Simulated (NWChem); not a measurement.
```tsv
	SMILES	formula	geometry optimised at
A	[NH2][Ge]([F])([F])[F]	GeNH2F3	B3LYP/6-31G* (spherical d)
B	[NH2][Ti](=[NH])[NH2]	TiN3H5	PBE0/def2-SVP
C	[NH2][Zn][O][SiH3]	ZnSiNH5O	PBE0/def2-SVP
D	B(CC#N)(F)N	C2H4BFN2	PBE-D3(BJ)/def2-SVP
```

Rank by dipole moment, lowest first, as NWChem gives it at PBE0/3-21G. Flexible species stand in one conformer each, which need not be the lowest.

B (1.86 D), D (2.30 D), C (2.61 D), A (3.49 D)
